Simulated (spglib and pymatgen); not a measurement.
Given:

```xyz
10
Lattice="6.6378 0.0000 0.0000 -1.1432 6.5813 0.0000 -1.2357 -1.4274 6.4086" Properties=species:S:1:pos:R:3 pbc="T T T"
Ba     4.2512     5.1444     6.3862
Ga     4.3095     2.9838     2.5686
Ga     2.1611     1.4487     5.2589
Ge     1.0424     4.6220     3.4837
Se     0.8545     0.0260     3.7215
Se    -0.0776     3.4931     1.6855
Se     3.4128     1.5300     0.8632
Se     3.3000     5.1858     2.9114
Se     4.4570     1.9309     4.7398
Se     1.0586     3.6081     5.6511
```

Task: Find the space group, the conventional cell and the occupied Wyckoff positions.

Result: Triclinic, point group 1, Pearson symbol aP10; the primitive cell holds 10 atoms. Sites, in one of the equivalent choices of origin:

Space group P1 (No. 1); a = 6.6378 Å, b = 6.6798 Å, c = 6.6809 Å, α = 100.30°, β = 100.66°, γ = 99.85°

| atom | site | symmetry | x | y | z |
|---|---|---|---|---|---|
| Ba | 1a | 1 | 0.9978 | 0.9978 | 0.9965 |
| Ga | 1a | 1 | 0.8169 | 0.5403 | 0.4008 |
| Ga | 1a | 1 | 0.5469 | 0.3981 | 0.8206 |
| Ge | 1a | 1 | 0.3995 | 0.8202 | 0.5436 |
| Se | 1a | 1 | 0.2592 | 0.1299 | 0.5807 |
| Se | 1a | 1 | 0.1385 | 0.5878 | 0.2630 |
| Se | 1a | 1 | 0.5843 | 0.2617 | 0.1347 |
| Se | 1a | 1 | 0.7344 | 0.8865 | 0.4543 |
| Se | 1a | 1 | 0.8873 | 0.4538 | 0.7396 |
| Se | 1a | 1 | 0.4510 | 0.7395 | 0.8818 |

The structure is the DFT-relaxed one (GGA, GGA+U or r2SCAN) of Materials Project entry mp-1227970. (spglib and pymatgen; tolerance 0.01 Å.)
